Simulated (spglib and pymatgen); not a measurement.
Space group R-3m, hexagonal axes (No. 166); a = 4.494 Å, b = 4.494 Å, c = 22.492 Å, α = 90.00°, β = 90.00°, γ = 120.00°

```json
[
 {"atom": "Na", "site": "3a", "symmetry": "-3m", "x": "0.0000", "y": "0.0000", "z": "0.0000"},
 {"atom": "Sm", "site": "3b", "symmetry": "-3m", "x": "0.0000", "y": "0.0000", "z": "0.5000"},
 {"atom": "Te", "site": "6c", "symmetry": "3m", "x": "0.0000", "y": "0.0000", "z": "0.2461"}
]
```

**Question.** How many optical modes are there at Γ, of which symmetry, and which show in IR and Raman spectra?

**Answer.** Point group -3m, 4 atoms in the primitive cell, 12 modes. Γ = A1g + Eg + 3A2u + 3Eu. Acoustic: A2u + Eu. IR active: 2A2u + 2Eu. Raman active: A1g + Eg. Silent: none. (Labels as in phonopy's character tables, standard setting.)

The structure is the DFT-relaxed one (GGA, GGA+U or r2SCAN) of Materials Project entry mp-999447. By spglib and pymatgen, symprec 0.01 Å.
